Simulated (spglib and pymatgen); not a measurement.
Consider the following.

```yaml
crystal:
  lattice:
    - [7.42332, 0.00000, 0.00000]
    - [0.00000, 7.42332, 0.00000]
    - [0.00000, 0.00000, 4.48062]
  atoms:
    - { symbol: Pr, position: [0.67761, 0.17761, 0.50000] }
    - { symbol: Pr, position: [0.32239, 0.82239, 0.50000] }
    - { symbol: Pr, position: [0.82239, 0.67761, 0.50000] }
    - { symbol: Pr, position: [0.17761, 0.32239, 0.50000] }
    - { symbol: Sc, position: [0.00000, 0.00000, 0.00000] }
    - { symbol: Sc, position: [0.50000, 0.50000, 0.00000] }
    - { symbol: Si, position: [0.11711, 0.61711, 0.00000] }
    - { symbol: Si, position: [0.88289, 0.38289, 0.00000] }
    - { symbol: Si, position: [0.38289, 0.11711, 0.00000] }
    - { symbol: Si, position: [0.61711, 0.88289, 0.00000] }
```

Problem. Determine the space group and list the independent atoms.

Solution. Tetragonal, point group 4/mmm, Pearson symbol tP10; the primitive cell holds 10 atoms. Sites, in one of the equivalent choices of origin:

Space group P4/mbm (No. 127); a = b = 7.4233 Å, c = 4.4806 Å, α = β = γ = 90.00°

```
atom  site  symmetry       x       y       z
----  ----  --------  ------  ------  ------
Pr      4h      m.2m  0.1776  0.3224  0.5000
Sc      2a     4/m..  0.0000  0.0000  0.0000
Si      4g      m.2m  0.3829  0.1171  0.0000
```

Structure: Materials Project mp-1205499, relaxed with DFT. (spglib and pymatgen; tolerance 0.01 Å.)
